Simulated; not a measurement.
Worked example: self-consistent single point of Sc (P-3m1, 2 atoms in the cell) in the unnamed code.

Method: PBE (plane waves, PAW; the unnamed code).

```
CELL_PARAMETERS angstrom
      1.65996    -2.87514     0.00000
      1.65996     2.87514     0.00000
      0.00000     0.00000     5.28581
ATOMIC_POSITIONS crystal
  Sc 0.33333 0.66667 0.25946
  Sc 0.66667 0.33333 0.75000
```

Reference input (self-consistent single point, DFT, PBE, plane waves, default PAW files): basis.ecutwfc = 30.9 Ry; kpoints.mp_grid.grid = 11 11 6; hamiltonian.xc = pbe; hamiltonian.pseudopotentials = {kind: paw} (the program's default PAW files); scf.occupations.method = fermi_dirac; scf.occupations.width = 0.0073 Ry. This run's input differs from it in these lines:

Input for the unnamed code:
```diff
@@ -10,3 +10,3 @@
 basis:
-  ecutwfc: 30.9 Ry
+  ecutwfc: 15.4 Ry
 kpoints:
```

Log, with long lists cut:

```
SCF iter   1: F=—  HF=-4268.493041 eV  |F-HF|=—  |Δ(HF+E_count)|=         —  Δρ=3.24e-2  dr2=2.26e-1  ethr=1.77e-3  ⟨swp⟩=3.2  Hψ=5036  notcnv=0
all-band conjugate gradients solve this SCF's bands
preconditioner: auto → none
SCF iter   2: F=—  HF=-4268.389569 eV  |F-HF|=—  |Δ(HF+E_count)|=   1.03e-1  Δρ=1.43e-2  dr2=3.68e-2  ethr=1.03e-3  ⟨swp⟩=3.0  Hψ=3110  notcnv=0
SCF iter   3: F=—  HF=-4268.378185 eV  |F-HF|=—  |Δ(HF+E_count)|=   1.14e-2  Δρ=1.36e-3  dr2=2.90e-4  ethr=1.67e-4  ⟨swp⟩=2.0  Hψ=2520  notcnv=0
SCF iter   4: F=—  HF=-4268.378729 eV  |F-HF|=—  |Δ(HF+E_count)|=   5.45e-4  Δρ=4.16e-4  dr2=5.04e-4  ethr=1.32e-6  ⟨swp⟩=2.0  Hψ=1852  notcnv=0
SCF iter   5: F=—  HF=-4268.378624 eV  |F-HF|=—  |Δ(HF+E_count)|=   1.05e-4  Δρ=4.76e-5  dr2=2.87e-6  ethr=1.32e-6  ⟨swp⟩=2.5  Hψ=1775  notcnv=0
SCF iter   6: F=—  HF=-4268.378451 eV  |F-HF|=—  |Δ(HF+E_count)|=   1.73e-4  Δρ=1.17e-5  dr2=5.65e-8  ethr=4.55e-10  ⟨swp⟩=2.3  Hψ=4776  notcnv=0
SCF iter   7: F=-4268.378451 eV  HF=-4268.378451 eV  |F-HF|=7.59e-10  |Δ(HF+E_count)|=   1.00e-8  Δρ=1.82e-6  dr2=8.26e-10  ethr=2.57e-10  ⟨swp⟩=1.0  Hψ=3864  notcnv=0
SCF 1 converged in 7 iterations: F = -4268.378451 eV  dr2 = 8.26e-10
Free energy (F): -4268.378451 eV
Internal energy: -4268.246912 eV  (E = F + TS)
E sigma→0 (E₀):  -4268.312682 eV
Entropy (-TS):   -0.131539 eV (-65.769 meV/atom)
Fermi energy:    9.028944 eV
--- Forces (eV/Å), atoms counted from 1 ---
  atom   1  Sc    -0.00000000    -0.00000000    -0.17012760
  atom   2  Sc     0.00000000     0.00000000     0.17012760
--- Stress (GPa, compression-positive) ---
       -0.533458       0.000000      -0.000000
        0.000000      -0.533458      -0.000000
        0.000000      -0.000000      -1.087234
  P = ⅓ Tr σ = -0.7181 GPa (-7.181 kbar)
  The stress holds the Pulay correction. Without it, at fixed plane waves, as pw.x and ABINIT print it: P = -57.1897 GPa
```

The run converged in 7 iterations. Against the reference run the free energy rises by 1.65 eV/atom, the pressure goes from -0.97 to -0.72 GPa and the largest force moves little (0.171 to 0.170 eV/Å).

The starting cell has typed, rounded lattice constants, without a prior relaxation at this level. Its lattice was rescaled by up to half a per cent. One atom was moved a little off its site on purpose. The unnamed code's pressure includes its estimate of the finite-basis (Pulay) stress. Without the estimate this run gives -57.19 GPa. The cutoff lies below the one recommended for these files.
